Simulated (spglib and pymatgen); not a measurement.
Space group I4/mmm (No. 139); a = 4.3700 Å, b = 4.3700 Å, c = 10.8960 Å, α = 90.00°, β = 90.00°, γ = 90.00°

```json
[
 {"atom": "Eu", "site": "2a", "symmetry": "4/mmm", "x": "0.0000", "y": "0.0000", "z": "0.0000"},
 {"atom": "Ag", "site": "4d", "symmetry": "-4m2", "x": "0.0000", "y": "0.5000", "z": "0.2500"},
 {"atom": "Ge", "site": "4e", "symmetry": "4mm", "x": "0.0000", "y": "0.0000", "z": "0.3886"}
]
```

Task: What layers does a cut along (110) meet, and what is the surface unit cell?

Result: Surface mesh 6.180 Å × 6.263 Å, angle 119.6°, area 33.67 Å². The stacking repeats (up to a lateral shift) every 3.090 Å. Layers (atoms within 0.1 Å grouped), per mesh:

| layer | height (Å) | atoms | gap to next (Å) |
|---|---|---|---|
| 1 | 0.00 | Ag2 | 1.55 |
| 2 | 1.55 | Eu Ge2 | 1.55 |

The structure is the DFT-relaxed one (GGA, GGA+U or r2SCAN) of Materials Project entry mp-1206337. By spglib and pymatgen, symprec 0.01 Å.
